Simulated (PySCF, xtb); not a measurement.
B(H)(F)(vinyl) (C2H4BF), SMILES C=CBF.

GFN2-xTB run with xtb at its own geometry gives an orbital gap of 3.63 eV and a dipole moment of 1.76 D.

The structure is a stationary point at B3LYP-D3(BJ)/def2-SVP. One conformer was computed; it need not be the lowest.

Question: What does M06-2X/def2-TZVPD (PySCF) give? (The exact figures need the calculation; the answer reports its results.)

Answer: gap 8.93 eV (levels -9.71 and -0.78 eV), dipole 1.86 D.
